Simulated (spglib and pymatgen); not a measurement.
**GaAgTeSe: a form to analyse**

```cif
data_Ag4Ga4Se4Te4
_chemical_formula_sum 'Ga4 Ag4 Te4 Se4'
_space_group_name_H-M_alt 'I212121'
_space_group_IT_number 24
_space_group_name_Hall 'I 2b 2c'
_cell_length_a 6.20357
_cell_length_b 6.29293
_cell_length_c 11.73062
_cell_angle_alpha 90.000
_cell_angle_beta 90.000
_cell_angle_gamma 90.000
loop_
_atom_site_label
_atom_site_type_symbol
_atom_site_symmetry_multiplicity
_atom_site_Wyckoff_symbol
_atom_site_fract_x
_atom_site_fract_y
_atom_site_fract_z
_atom_site_occupancy
Ga1 Ga 4 c 0.00000 0.25000 0.11577 1
Ag1 Ag 4 c 0.00000 0.25000 0.62035 1
Te1 Te 4 a 0.23198 0.50000 0.25000 1
Se1 Se 4 b 0.25000 0.03064 0.00000 1
```

List the strongest reflections for Mo Kα radiation (λ = 0.71073 Å).

Simulated powder pattern, Mo Kα, λ = 0.71073 Å (kinematic, ideal powder, no thermal factors, no anomalous dispersion; the 30 strongest lines at most, above 1 %, up to 2θ = 45°):

```csv
2θ (°),d (Å),I/Imax (%),hkl
9.23,4.418,2.2,(110)
11.56,3.529,100,(112)
18.52,2.209,29,(220)
19.07,2.145,27,(024)
19.20,2.131,26,(204)
21.77,1.882,18,(132)
22.00,1.863,18,(312)
22.93,1.788,16,(116)
26.11,1.573,5.0,(040)
26.49,1.551,5.0,(400)
28.05,1.466,4.2,(008)
28.81,1.428,7.4,(332)
29.55,1.394,6.9,(136)
29.72,1.386,6.9,(316)
32.61,1.266,9.5,(244)
32.85,1.257,9.7,(424)
33.82,1.222,8.8,(228)
34.24,1.207,3.9,(152)
34.69,1.192,4.0,(512)
35.17,1.176,3.7,(336)
36.53,1.134,3.5,(1 1 10)
37.54,1.104,3.0,(440)+(345)
38.69,1.073,2.6,(048)
38.97,1.065,2.7,(408)
39.27,1.057,2.3,(352)
39.54,1.051,2.4,(532)
39.83,1.043,2.2,(156)
40.23,1.033,2.3,(516)
41.19,1.010,2.1,(1 3 10)
41.32,1.007,2.2,(3 1 10)
```

Structure: Materials Project mp-1224853, relaxed with DFT. Worked out with spglib and pymatgen to 0.01 Å.
